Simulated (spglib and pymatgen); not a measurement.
**Tb₂SiGe structure problem**

Space group Amm2 (No. 38); a = 3.896 Å, b = 4.300 Å, c = 10.653 Å, α = β = γ = 90.00°

| atom | site | symmetry | x | y | z |
|---|---|---|---|---|---|
| Tb | 2b | mm2 | 0.5000 | 0.5000 | 0.3608 |
| Tb | 2a | mm2 | 0.0000 | 0.0000 | 0.1402 |
| Si | 2a | mm2 | 0.0000 | 0.0000 | 0.4196 |
| Ge | 2b | mm2 | 0.5000 | 0.5000 | 0.0794 |

Problem. List the strongest reflections for Ag Kα radiation (λ = 0.560885 Å).

Solution. Simulated powder pattern, Ag Kα, λ = 0.560885 Å (kinematic, ideal powder, no thermal factors, no anomalous dispersion; the 30 strongest lines at most, above 1 %, up to 2θ = 30°):

| 2θ (°) | I/Imax (%) | hkl |
|---|---|---|
| 8.07 | 16 | (011) |
| 10.23 | 38 | (102) |
| 11.55 | 100 | (111) |
| 11.76 | 45 | (013) |
| 12.09 | 30 | (004) |
| 14.38 | 43 | (113) |
| 14.66 | 14 | (104) |
| 14.99 | 26 | (020) |
| 16.56 | 20 | (200) |
| 18.18 | 18 | (122) |
| 18.83 | 18 | (115) |
| 19.30 | 17 | (024) |
| 19.99 | 11 | (106) |
| 20.35 | 21 | (213) |
| 20.55 | 14 | (204) |
| 21.02 | 9.8 | (124) |
| 22.40 | 16 | (220) |
| 22.55 | 15 | (017) |
| 24.26 | 13 | (131) |
| 24.36 | 6.0 | (033) |
| 25.08 | 11 | (126) |
| 25.53 | 14 | (224) |
| 25.72 | 5.2 | (108) |
| 25.76 | 7.9 | (133) |
| 26.26 | 10.0 | (311) |
| 27.66 | 6.3 | (313) |
| 28.10 | 15 | (217) |
| 28.55 | 5.2 | (135) |
| 29.60 | 6.5 | (233) |
| 29.90 | 6.4 | (128) |

Coordinates from mp-1217674 of the Materials Project (computed, not measured). Worked out with spglib and pymatgen to 0.01 Å.
